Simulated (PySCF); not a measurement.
Gas-phase reaction: GaF₃ + 2 GaCl₃ = 6 Cl + 3 GaF

Computed with PySCF (xtb for GFN2) and rigid-rotor harmonic-oscillator thermochemistry at 1 bar. † marks an energy on the PBE0/def2-TZVP geometry and frequencies; other levels use their own. CCSD(T) freezes the core. Open shells (unrestricted): Cl (multiplicity 2); the rest are closed-shell singlets. GFN2 has no spin-polarisation term. Spin-orbit splitting is ignored; it lowers the true energy and changes the entropy of Cl. Ga: all electrons, no relativistic terms. CCSD(T) isn't extrapolated to the basis-set limit.

```csv
level,"ΔH°(298 K), kJ"
BLYP/def2-TZVP†,[?]
CCSD(T)/def2-TZVPP†,1809
GFN2-xTB,1598
PBE0/def2-TZVP,[?]
r2SCAN/def2-TZVP†,[?]
LDA/def2-TZVP†,2116
```

Q: Some entries are withheld; supply them.

A: 
- BLYP/def2-TZVP†, ΔH°(298 K), kJ: 1600
- PBE0/def2-TZVP, ΔH°(298 K), kJ: 1821
- r2SCAN/def2-TZVP†, ΔH°(298 K), kJ: 1877
